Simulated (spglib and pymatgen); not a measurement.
Space group P-4m2 (No. 115); a = b = 3.9572 Å, c = 10.4473 Å, α = β = γ = 90.00°

| atom | site | symmetry | x | y | z |
|---|---|---|---|---|---|
| Nd | 2g | 2mm. | 0.0000 | 0.5000 | 0.2487 |
| Mn | 1d | -4m2 | 0.0000 | 0.0000 | 0.5000 |
| Mn | 1a | -4m2 | 0.0000 | 0.0000 | 0.0000 |
| Mn | 1c | -4m2 | 0.5000 | 0.5000 | 0.5000 |
| Fe | 1b | -4m2 | 0.5000 | 0.5000 | 0.0000 |
| Si | 2g | 2mm. | 0.5000 | 0.0000 | 0.1218 |
| Si | 2g | 2mm. | 0.5000 | 0.0000 | 0.3744 |

All Mn atoms are moved by 0.15 Å along [010], the rest is kept.

Q: What space group results, and how do the sites split?

A: Monoclinic, point group m (order 2, from 8), Pearson symbol mP10. Geometry alone; nothing is said of energy. Sites in one of the equivalent settings:

Space group Pm (No. 6); a = b = 3.9572 Å, c = 10.4473 Å, α = β = γ = 90.00°

```
atom  site  symmetry       x       y       z
----  ----  --------  ------  ------  ------
Nd      1b         m  0.0000  0.5000  0.7513
Nd      1a         m  0.5000  0.0000  0.2487
Mn      1a         m  0.0379  0.0000  0.5000
Mn      1a         m  0.0379  0.0000  0.0000
Mn      1b         m  0.5379  0.5000  0.5000
Fe      1b         m  0.5000  0.5000  0.0000
Si      1a         m  0.5000  0.0000  0.8782
Si      1b         m  0.0000  0.5000  0.1218
Si      1b         m  0.0000  0.5000  0.3744
Si      1a         m  0.5000  0.0000  0.6256
```

The structure is the DFT-relaxed one (GGA, GGA+U or r2SCAN) of Materials Project entry mp-1220287. (spglib and pymatgen; tolerance 0.01 Å.)
